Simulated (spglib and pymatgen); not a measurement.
# Cs8Tl8O in R-3

```cif
data_Cs24O3Tl24
_chemical_formula_sum 'Cs24 Tl24 O3'
_space_group_name_H-M_alt 'R-3 :H'
_space_group_IT_number 148
_space_group_name_Hall '-R 3'
_cell_length_a 9.08173
_cell_length_b 9.08173
_cell_length_c 31.90277
_cell_angle_alpha 90.000
_cell_angle_beta 90.000
_cell_angle_gamma 120.000
loop_
_atom_site_label
_atom_site_type_symbol
_atom_site_symmetry_multiplicity
_atom_site_Wyckoff_symbol
_atom_site_fract_x
_atom_site_fract_y
_atom_site_fract_z
_atom_site_occupancy
Cs1 Cs 6 c 0.00000 0.00000 0.32828 1
Cs2 Cs 18 f 0.02869 0.44829 0.11802 1
Tl1 Tl 6 c 0.00000 0.00000 0.11821 1
Tl2 Tl 18 f 0.20791 0.21099 0.03925 1
O1 O 3 b 0.00000 0.00000 0.50000 1
```

Task: State what symmetry allows for the dielectric, piezoelectric and elastic tensors.

Result: 
| Quantity | Result |
|---|---|
| Point group | -3 |
| Centre of inversion | yes |
| Chiral (Sohncke) group | no |
| Spontaneous polarisation | forbidden |
| Dielectric tensor | 2 independent; non-zero ε11, ε22, ε33 |
| Piezoelectric tensor | all zero |
| Elastic tensor | 7 independent; non-zero C11, C12, C13, C14, C15, C22, C23, C24, C25, C33, C44, C46, C55, C56, C66 |

(Cartesian frame: a along x, b in the xy plane; Voigt indices.)

Coordinates from mp-561017 of the Materials Project (computed, not measured). By spglib and pymatgen, symprec 0.01 Å.
